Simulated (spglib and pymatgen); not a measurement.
This cell was written in a non-standard basis with a shifted origin.

```
MgMn3Te4
1.0
   -6.28053     7.35274    10.49594
   -1.83940    -2.94129     2.91720
    7.58590    -9.20773    -4.50059
Mg Mn Te
1 3 4
Direct
  0.53839   0.12654   0.06890
  0.03839   0.12654   0.82131
  0.53839   0.12654   0.56890
  0.03839   0.12654   0.31649
  0.03839   0.62654   0.43986
  0.53839   0.62654   0.19794
  0.03839   0.62654   0.94484
  0.53839   0.62654   0.69296
```

Problem. Find the space group, the conventional cell and the occupied Wyckoff positions.

Solution. Tetragonal, point group -42m, Pearson symbol tP8; the primitive cell holds 8 atoms. Sites, in one of the equivalent choices of origin:

Space group P-4m2 (No. 115); a = 4.533 Å, b = 4.533 Å, c = 12.751 Å, α = 90.00°, β = 90.00°, γ = 90.00°

| atom | site | symmetry | x | y | z |
|---|---|---|---|---|---|
| Mg | 1a | -4m2 | 0.0000 | 0.0000 | 0.0000 |
| Mn | 2f | 2mm. | 0.5000 | 0.5000 | 0.2524 |
| Mn | 1d | -4m2 | 0.0000 | 0.0000 | 0.5000 |
| Te | 2g | 2mm. | 0.5000 | 0.0000 | 0.3759 |
| Te | 2g | 2mm. | 0.0000 | 0.5000 | 0.1290 |

Coordinates from mp-1221976 of the Materials Project (computed, not measured). Worked out with spglib and pymatgen to 0.01 Å.
